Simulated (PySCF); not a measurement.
Gas-phase reaction: TiCl4 + NH + HCl ⇌ TiCl3NH2 + 2 Cl

Computed with PySCF and rigid-rotor harmonic-oscillator thermochemistry at 1 bar. † marks an energy on the PBE0/def2-TZVP geometry and frequencies; other levels use their own. MP2 freezes the core. 6-31G* has spherical d functions here. Open shells (unrestricted): NH (multiplicity 3), Cl (multiplicity 2); the rest are closed-shell singlets. Spin-orbit splitting is ignored; it lowers the true energy and changes the entropy of Cl. B3LYP is the form with VWN-RPA correlation. TiCl3NH2: computed as isolated molecules; such fragments, hydroxides, amides, oligomers or adducts are transient or little studied in the gas. MP2 isn't extrapolated to the basis-set limit.

```json
[
 {"level": "B3LYP/6-31G*", "ΔH°(298 K), kJ": "52"},
 {"level": "MP2/def2-SVP†", "ΔH°(298 K), kJ": "[?]"},
 {"level": "PBE/def2-SVP", "ΔH°(298 K), kJ": "79"},
 {"level": "PBE0/def2-SVP†", "ΔH°(298 K), kJ": "[?]"},
 {"level": "PBE0/def2-TZVP", "ΔH°(298 K), kJ": "91"},
 {"level": "LDA/def2-TZVP†", "ΔH°(298 K), kJ": "[?]"}
]
```

Some entries are withheld; supply them.


- MP2/def2-SVP†, ΔH°(298 K), kJ: 70
- PBE0/def2-SVP†, ΔH°(298 K), kJ: 75
- LDA/def2-TZVP†, ΔH°(298 K), kJ: 86
